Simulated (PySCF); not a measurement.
Gas-phase reaction: InCl₃ + 3 ClF = InF₃ + 6 Cl

Energies from PySCF, thermal terms from the rigid-rotor harmonic-oscillator model, ideal gas at 1 bar. † marks an energy on the PBE0/def2-TZVP geometry and frequencies; other levels use their own. Open shells (unrestricted): Cl (multiplicity 2); the rest are closed-shell singlets. Spin-orbit splitting is ignored; it lowers the true energy and changes the entropy of Cl. In: scalar-relativistic def2 core potential, no spin-orbit coupling.

M06-2X/def2-TZVP† gives ΔH°(298 K) = 561 kJ.

Question: What do PBE/def2-SVP, PBE0/def2-SVP†, LDA/def2-TZVP† give?

Answer: PBE/def2-SVP: 605 kJ; PBE0/def2-SVP†: 518 kJ; LDA/def2-TZVP†: 860 kJ. For scale, ΔH°(298 K) is 561 kJ at this level, 579 kJ at ωB97M-V/def2-TZVP†, and runs from 56 to 860 kJ over the 18 levels computed.
